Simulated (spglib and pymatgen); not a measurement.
```cif
data_Al16Lu8
_chemical_formula_sum 'Lu8 Al16'
_space_group_name_H-M_alt 'Fd-3m :1'
_space_group_IT_number 227
_space_group_name_Hall 'F 4d 2 3 -1d'
_cell_length_a 7.71233
_cell_length_b 7.71233
_cell_length_c 7.71233
_cell_angle_alpha 90.000
_cell_angle_beta 90.000
_cell_angle_gamma 90.000
loop_
_atom_site_label
_atom_site_type_symbol
_atom_site_symmetry_multiplicity
_atom_site_Wyckoff_symbol
_atom_site_fract_x
_atom_site_fract_y
_atom_site_fract_z
_atom_site_occupancy
Lu1 Lu 8 b 0.50000 0.50000 0.50000 1
Al1 Al 16 c 0.12500 0.12500 0.12500 1
```

Describe the stacking of atomic layers parallel to (211) and the surface mesh of an ideal cut.

Surface mesh 5.453 Å × 13.358 Å, angle 90.0°, area 72.85 Å². The stacking repeats (up to a lateral shift) every 1.574 Å. Layers (atoms within 0.1 Å grouped), per mesh:

```json
[
 {"layer": "1", "height (Å)": "0.00", "atoms": "Lu2 Al2", "gap to next (Å)": "0.79"},
 {"layer": "2", "height (Å)": "0.79", "atoms": "Al2", "gap to next (Å)": "0.79"}
]
```

Coordinates from mp-1234 of the Materials Project (computed, not measured). Analysis: spglib and pymatgen, 0.01 Å.
